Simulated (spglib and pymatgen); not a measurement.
**GdAs2Pd3 in C2/m**

Space group C2/m (No. 12); a = 16.3299 Å, b = 4.0048 Å, c = 9.7498 Å, α = γ = 90.00°, β = 107.90°

| atom | site | symmetry | x | y | z |
|---|---|---|---|---|---|
| Gd | 4i | m | 0.1551 | 0.0000 | 0.7015 |
| Gd | 2a | 2/m | 0.0000 | 0.0000 | 0.0000 |
| As | 4i | m | 0.3638 | 0.0000 | 0.5455 |
| As | 4i | m | 0.4604 | 0.0000 | 0.2134 |
| As | 4i | m | 0.1991 | 0.0000 | 0.1321 |
| Pd | 4i | m | 0.3197 | 0.0000 | 0.0328 |
| Pd | 4i | m | 0.0430 | 0.0000 | 0.3311 |
| Pd | 4i | m | 0.2214 | 0.0000 | 0.3909 |
| Pd | 4i | m | 0.1217 | 0.5000 | 0.1982 |
| Pd | 2d | 2/m | 0.0000 | 0.5000 | 0.5000 |

Q: Do the factor-group analysis of the Γ-point phonons.

A: Point group 2/m, 18 atoms in the primitive cell, 54 modes. Γ = 16Ag + 8Bg + 10Au + 20Bu. Acoustic: Au + 2Bu. IR active: 9Au + 18Bu. Raman active: 16Ag + 8Bg. Silent: none. (Labels as in phonopy's character tables, standard setting.)

Q: Can this crystal be polar, piezoelectric or chiral, and how many independent tensor components has it?

A: 
```
Property                                                                                                    Result
------------------------  ----------------------------------------------------------------------------------------
Point group                                                                                                    2/m
Centre of inversion                                                                                            yes
Chiral (Sohncke) group                                                                                          no
Spontaneous polarisation                                                                                 forbidden
Dielectric tensor                                                       4 independent; non-zero ε11, ε22, ε33, ε13
Piezoelectric tensor                                                                                      all zero
Elastic tensor            13 independent; non-zero C11, C12, C13, C15, C22, C23, C25, C33, C35, C44, C46, C55, C66
```

(Cartesian frame: b along y, a along x; Voigt indices.)

Structure: Materials Project mp-662714, relaxed with DFT. By spglib and pymatgen, symprec 0.01 Å.
